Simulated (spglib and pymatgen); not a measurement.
## Rb2NaRhF6 structure problem

A powder of Rb₂NaRhF₆ is cubic.

Simulated powder pattern, Ag Kα, λ = 0.560885 Å (kinematic, ideal powder, no thermal factors, no anomalous dispersion; the 18 strongest lines at most, above 1 %, up to 2θ = 30°):

```csv
2θ (°),I/Imax (%)
6.43,27
10.50,100
12.32,11
12.87,14
14.88,49
16.22,3.5
18.25,45
19.36,6.5
21.10,33
22.08,6.1
23.62,22
24.51,1.6
24.79,4.4
25.91,11
26.73,3.6
28.03,26
28.79,2.8
```

Problem. Index the lines and give the lattice centring and cell parameters.

Solution. With 1/d² = (h² + k² + l²)/a², the values of sin²θ stand in the ratios 3 : 8 : 11 : 12 : 16 : 19 : 24 : 27 : 32 : 35 : 40 : 43 : 44 : 48 : 51 : 56 : 59. Centring F, a = 8.665 Å, b = 8.665 Å, c = 8.665 Å, α = 90.00°, β = 90.00°, γ = 90.00°. Lines: 6.43° (111), 10.50° (220), 12.32° (311), 12.87° (222), 14.88° (400), 16.22° (331), 18.25° (422), 19.36° (511)+(333), 21.10° (440), 22.08° (531), 23.62° (620), 24.51° (533), 24.79° (622), 25.91° (444), 26.73° (551)+(711), 28.03° (642), 28.79° (553)+(731). The structure behind the pattern has space group Fm-3m (No. 225); the lines alone need not fix it.

Coordinates from mp-14038 of the Materials Project (computed, not measured). Analysis: spglib and pymatgen, 0.01 Å.
